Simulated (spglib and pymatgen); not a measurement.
# ZnFe$_{3}$C in Pm-3m

Space group Pm-3m (No. 221); a = b = c = 3.7729 Å, α = β = γ = 90.00°

| atom | site | symmetry | x | y | z |
|---|---|---|---|---|---|
| Zn | 1a | m-3m | 0.0000 | 0.0000 | 0.0000 |
| Fe | 3c | 4/mm.m | 0.0000 | 0.5000 | 0.5000 |
| C | 1b | m-3m | 0.5000 | 0.5000 | 0.5000 |

### Question
Do the factor-group analysis of the Γ-point phonons.

### Answer
Point group m-3m, 5 atoms in the primitive cell, 15 modes. Γ = 4T1u + T2u. Acoustic: T1u. IR active: 3T1u. Raman active: none. Silent: T2u. (Labels as in phonopy's character tables, standard setting.)

Coordinates from mp-10266 of the Materials Project (computed, not measured). Analysis: spglib and pymatgen, 0.01 Å.
